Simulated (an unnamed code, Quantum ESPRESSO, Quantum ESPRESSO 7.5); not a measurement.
## Band offsets of the CuCl/Si(110) superlattice, 5 + 5 layers, a = 5.336 Å

Aim: valence and conduction offsets of the CuCl/Si(110) superlattice, 5 + 5 layers, a = 5.336 Å from the line-up of mean potentials.

Main program and level: Quantum ESPRESSO 7.5; plane-wave DFT, LDA, GBRV ultrasoft pseudopotentials (cross-check by the unnamed code with PAW datasets).

## Step 1: Set-up

The cell holds 20 atoms: 5 Cu, 5 Cl and 10 Si. Cell: a = 5.336 Å, b = 3.773 Å, c = 18.866 Å, α = 90.0°, β = 90.0°, γ = 90.0°. Regions: CuCl, 10 atoms (5 Cu and 5 Cl); Si, 10 atoms (10 Si). The structure's axis is c.

## Step 2: The superlattice in the unnamed code, atoms held

The atoms stay on the ideal cubic sites, so that each half of the superlattice is the very crystal whose bulk edges are computed below.

The input, input.yaml:

```yaml
crystal:
  lattice:
    - [5.336, 0.0, 0.0]
    - [0.0, 3.7731217844, 0.0]
    - [0.0, 0.0, 18.8656089221]
  atoms:
    - { symbol: Cu, position: [0.0, 0.0, 0.0] }
    - { symbol: Cl, position: [0.25, 0.5, 0.0] }
    - { symbol: Cu, position: [0.5, 0.5, 0.1] }
    - { symbol: Cl, position: [0.75, 0.0, 0.1] }
    - { symbol: Cu, position: [0.0, 0.0, 0.2] }
    - { symbol: Cl, position: [0.25, 0.5, 0.2] }
    - { symbol: Cu, position: [0.5, 0.5, 0.3] }
    - { symbol: Cl, position: [0.75, 0.0, 0.3] }
    - { symbol: Cu, position: [0.0, 0.0, 0.4] }
    - { symbol: Cl, position: [0.25, 0.5, 0.4] }
    - { symbol: Si, position: [0.5, 0.5, 0.5] }
    - { symbol: Si, position: [0.75, 0.0, 0.5] }
    - { symbol: Si, position: [0.0, 0.0, 0.6] }
    - { symbol: Si, position: [0.25, 0.5, 0.6] }
    - { symbol: Si, position: [0.5, 0.5, 0.7] }
    - { symbol: Si, position: [0.75, 0.0, 0.7] }
    - { symbol: Si, position: [0.0, 0.0, 0.8] }
    - { symbol: Si, position: [0.25, 0.5, 0.8] }
    - { symbol: Si, position: [0.5, 0.5, 0.9] }
    - { symbol: Si, position: [0.75, 0.0, 0.9] }
kpoints:
  mp_grid: { grid: [6, 8, 1] }
hamiltonian:
  xc: lda
scf:
  occupations: { method: fermi_dirac, width: 0.02 }
  convergence: { dr2_threshold: 1.0e-08 }
output:
  eigenvalues: true
  write_potential: true
  write_density: true
  volumetric_format: npy
checkpoint:
  write: relax.run
  compress: false
  write_wavefunctions: false
```

Command:

```
$ dft run input.yaml --threads 4 --pin off --max-ram 8192MiB --backend cpu --events-out ev --progress --plain --runs-dir out
```

Numbers of over 12 decimals in the logs are rounded to 6 here.

Output:

```text
Engine: dft, aarch64-unknown-linux-gnu
Pseudopotentials: kind: paw
Pseudopotential: Cu, paw, valence charge 19, recommended cutoff 420 eV (normal), Cu.paw
Pseudopotential: Cl, paw, valence charge 7, recommended cutoff 420 eV (normal), Cl.paw
Pseudopotential: Si, paw, valence charge 4, recommended cutoff 420 eV (normal), Si.paw
Functional definition: SPW92
  exchange = slater_x
  correlation = pw_c
Crystal: 20 atoms, lattice volume = 379.828 Å³
Basis set: ecut = 420 eV, 7379 PW (Γ)
Bands: 105, of which v1, the nominal top of the filled ones, is band 85 counted from 1 (84 counted from 0)
Symmetry: 4 space group operations
Space group: Pmm2 (ITA 25), of the structure as read, at distance tolerance 7.2e-5 Å
k-points: 20 of 48 (time reversal used)
Non-local potential: Cu, projectors of the file, l = 0: 3, l = 1: 2, l = 2: 3, l = 3: 1
Non-local potential: Cl, projectors of the file, l = 0: 2, l = 1: 2, l = 2: 2
Non-local potential: Si, projectors of the file, l = 0: 2, l = 1: 2, l = 2: 2
PAW form: soft (Blöchl's): semilocal exchange-correlation on the pseudo side does not see the compensation charge
PAW frozen core: Cu, regenerated for the run's functional, and the local potential with it (the file was generated under x = pbe(κ = 0.804, μ = 0.219515), c = pbe(β = 0.066725))
PAW frozen core: Cl, regenerated for the run's functional, and the local potential with it (the file was generated under x = pbe(κ = 0.804, μ = 0.219515), c = pbe(β = 0.066725))
PAW frozen core: Si, regenerated for the run's functional, and the local potential with it (the file was generated under x = pbe(κ = 0.804, μ = 0.219515), c = pbe(β = 0.066725))
PAW one-centre angular grid: Cu, 590 points (default); XC on 64 Gauss nodes
PAW one-centre angular grid: Cl, 110 points (default); XC on 64 Gauss nodes
PAW one-centre angular grid: Si, 110 points (default); XC on 64 Gauss nodes
Initial density: superposition of atomic densities (neutral atoms: chi_scale 0, normalization atom), corrected by the library's trained network
Initial wavefunctions: pseudopotential atomic-orbital guess
Functional: x = slater, c = lda
SCF iter   1: F=—  HF=-44087.041540 eV  |F-HF|=—  |Δ(HF+E_count)|=         —  Δρ=1.20e-2  dr2=4.39e-1  ethr=1.77e-3  ⟨swp⟩=6.2  Hψ=8526  notcnv=0  defer=91
preconditioner: auto → Resta (q_TF=auto, 2.386 Å⁻¹)  ε∞=7.9  [insulator: Δε(μ)=0.521 eV  Ē_g=8.295 eV  σ=0.020 eV  W_gap=1.00  n_scr=96 (ndim 8)  ℏωp=21.7 eV  f_vac=0.010  D(μ)=0.00/eV (n_scr^D=0)  ε∞_Penn≈7.9]
SCF iter   2: F=—  HF=-44086.994579 eV  |F-HF|=—  |Δ(HF+E_count)|=   4.70e-2  Δρ=7.33e-3  dr2=2.07e-1  ethr=2.58e-4  ⟨swp⟩=2.0  Hψ=4157  notcnv=0  defer=264
SCF iter   3: F=—  HF=-44086.949293 eV  |F-HF|=—  |Δ(HF+E_count)|=   4.53e-2  Δρ=4.02e-3  dr2=4.82e-2  ethr=1.22e-4  ⟨swp⟩=2.6  Hψ=3262  notcnv=0  defer=264
SCF iter   4: F=—  HF=-44086.938942 eV  |F-HF|=—  |Δ(HF+E_count)|=   1.04e-2  Δρ=1.53e-3  dr2=8.68e-3  ethr=2.83e-5  ⟨swp⟩=2.1  Hψ=3195  notcnv=0  defer=262
SCF iter   5: F=—  HF=-44086.937489 eV  |F-HF|=—  |Δ(HF+E_count)|=   1.45e-3  Δρ=9.99e-4  dr2=2.62e-3  ethr=5.11e-6  ⟨swp⟩=2.0  Hψ=2795  notcnv=0  defer=262
SCF iter   6: F=—  HF=-44086.937006 eV  |F-HF|=—  |Δ(HF+E_count)|=   4.83e-4  Δρ=2.19e-4  dr2=1.91e-4  ethr=1.54e-6  ⟨swp⟩=2.0  Hψ=2498  notcnv=0  defer=262
SCF iter   7: F=—  HF=-44086.937033 eV  |F-HF|=—  |Δ(HF+E_count)|=   2.67e-5  Δρ=1.56e-4  dr2=6.68e-5  ethr=1.12e-7  ⟨swp⟩=2.0  Hψ=2661  notcnv=0  defer=262
SCF iter   8: F=—  HF=-44086.937028 eV  |F-HF|=—  |Δ(HF+E_count)|=   4.94e-6  Δρ=1.13e-4  dr2=3.03e-5  ethr=3.93e-8  ⟨swp⟩=2.0  Hψ=3497  notcnv=0  defer=262
SCF iter   9: F=—  HF=-44086.936999 eV  |F-HF|=—  |Δ(HF+E_count)|=   2.87e-5  Δρ=3.65e-5  dr2=3.80e-6  ethr=1.78e-8  ⟨swp⟩=2.0  Hψ=3259  notcnv=0  defer=262
SCF iter  10: F=—  HF=-44086.936648 eV  |F-HF|=—  |Δ(HF+E_count)|=   3.51e-4  Δρ=9.49e-6  dr2=3.42e-7  ethr=2.23e-9  ⟨swp⟩=2.0  Hψ=2488  notcnv=0  defer=262
SCF iter  11: F=—  HF=-44086.936648 eV  |F-HF|=—  |Δ(HF+E_count)|=   2.66e-9  Δρ=8.36e-6  dr2=1.53e-7  ethr=2.01e-10  ⟨swp⟩=2.0  Hψ=3357  notcnv=0  defer=262
SCF iter  12: F=—  HF=-44086.936648 eV  |F-HF|=—  |Δ(HF+E_count)|=   3.33e-8  Δρ=2.01e-6  dr2=1.16e-8  ethr=9.00e-11  ⟨swp⟩=2.0  Hψ=2447  notcnv=0  defer=262
SCF iter  13: F=-44086.936648 eV  HF=-44086.936648 eV  |F-HF|=2.75e-9  |Δ(HF+E_count)|=  3.49e-10  Δρ=9.15e-7  dr2=2.58e-9  ethr=5.88e-12  ⟨swp⟩=10.2  Hψ=8070  notcnv=0
SCF 1 converged in 13 iterations: F = -44086.936648 eV  dr2 = 2.58e-9
  greatest PAW one-centre occupation: 1.000 electrons in one spin orbital (limit 2), on the Cu atom at site 4 (counted from 0), in its partial waves of l = 1
SCF converged after 13 iterations
Free energy (F): -44086.936648 eV
Harris-Foulkes:  -44086.936648 eV  (|F-HF|=2.75e-9)
Internal energy: -44086.936648 eV  (E = F + TS)
E sigma→0 (E₀):  -44086.936648 eV
Entropy (-TS):   -0.000000 eV (-0.000 meV/atom)
Fermi energy:    7.608172 eV
--- Per-component energies (eV) ---
  E_band       = -2596.656846
  E_kinetic    = 2723.472235
  E_local      = -59226.022606  (includes V_loc(G=0)·N_el)
  E_nonlocal   = 2461.236477
  E_hartree    = 27737.633054
  E_xc         = -1515.632491
  E_vxc        = -1646.452592  (∫ρ·V_xc dr)
  E_paw        = -16010.622976  (= ΣΔE_a)
  E_vpaw       = -2384.144823  (= ΣTr[D̂ρ^β])
  E_aug_tail   = 0.001550  (compensation charges beyond the density's cutoff)
  E_ewald      = -261.045958
  E_core_change = 4.044066  (= ΣΔE_core)
  E_smearing   = -0.000000  (= −TS)
  E_closure    = 0.000000  (closes the sum)
  Σ components = -44086.936648   (vs F -44086.936648, Δ=0.00e0)
--- Band table (eV; the first three rows and the last of 20) ---
  k-point 0: bands = [... 81 lower, 7.0037, 7.2243, 7.2809, 7.2906, 7.9193, 8.1242, 8.4488, 8.7092, ... 16 higher]
  k-point 1: bands = [... 81 lower, 6.3819, 6.4354, 7.1068, 7.2786, 8.0814, 8.5901, 9.2068, 9.3002, ... 16 higher]
  k-point 2: bands = [... 81 lower, 6.0935, 6.1048, 6.6934, 7.2462, 8.1434, 8.6946, 9.0841, 9.1701, ... 16 higher]
  k-point 19: bands = [... 81 lower, 5.9787, 5.9912, 6.6391, 7.1078, 7.9374, 8.8407, 9.6201, 10.1497, ... 16 higher]
```

Run time: 29 s. Hardware: 4 threads of Arm Neoverse V2, shared host; peak memory 1.3 GiB.

Read from the output:

| Quantity | Value |
| --- | --- |
| free energy | -44086.9366 eV |
| Fermi energy | 7.608 eV |
| gap by band count | 0.5094 eV |
| symmetry operations | 4 |

(Part 1 of 8 ends here.)

[Logs are printed without paths, hosts, clocks, repeated set-up lines and the standing remarks that a program may print on its own settings, such as how far it seeks lower states.]

[Hosts, paths, dates, database ids (printed as entryN), source tags and the programs' standing remarks are cut or masked in the printed files.]

[Maps of the electrostatic potential energy from the unnamed code leave out the sawtooth potential of an applied field or a dipole correction, so their vacuum need not be flat; planar profiles and work functions include it.]
